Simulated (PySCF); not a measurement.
Gas-phase reaction: CuH + F = Cu + HF

Energies from PySCF (xtb for GFN2), thermal terms from the rigid-rotor harmonic-oscillator model, ideal gas at 1 bar. † marks an energy on the PBE0/def2-TZVP geometry and frequencies; other levels use their own. MP2 and CCSD(T) freeze the core. 6-31G* has spherical d functions here. Open shells (unrestricted): F (multiplicity 2, electronic degeneracy 6), Cu (multiplicity 2); the rest are closed-shell singlets. GFN2 has no spin-polarisation term. Spin-orbit splitting is ignored; it lowers the true energy and changes the entropy of F. B3LYP is the form with VWN-RPA correlation. Cu: all electrons, no relativistic terms. MP2 isn't extrapolated to the basis-set limit; its ΔH°(298 K) is -305.2 kJ in def2-SVP and -326.2 kJ in def2-TZVPP. CCSD(T) isn't extrapolated to the basis-set limit; its ΔH°(298 K) is -279.3 kJ in def2-SVP and -303.6 kJ in def2-TZVPP. The harmonic model lacks anharmonicity and excited electronic states, which grow with temperature; levels with a mode under 35 cm⁻¹ are left out. Warning, large T1 diagnostic: CuH (CCSD(T)/def2-SVP†).

```csv
level,"ΔE electronic, kJ","ΔH°(298 K), kJ","ΔS°(298 K), J/K","ΔG°(1200 K), kJ"
B3LYP/6-31G*,-267,-256,-16,-236
B3LYP/def2-TZVP†,-315,-302,-17,-280
CCSD(T)/def2-SVP†,-293,-279,-17,-258
GFN2-xTB,111,123,-16,143
HF/def2-TZVP†,-270,-257,-17,-235
MP2/def2-SVP†,-319,-305,-17,-284
MP2/def2-TZVPP†,-340,-326,-17,-305
PBE/def2-TZVP†,-319,-306,-17,-284
PBE0/def2-SVP†,-292,-279,-17,-257
r2SCAN/def2-TZVP†,-303,-289,-17,-268
```
ΔH° is lowest at MP2/def2-TZVPP† and highest at GFN2-xTB. No reference value is set beside these.
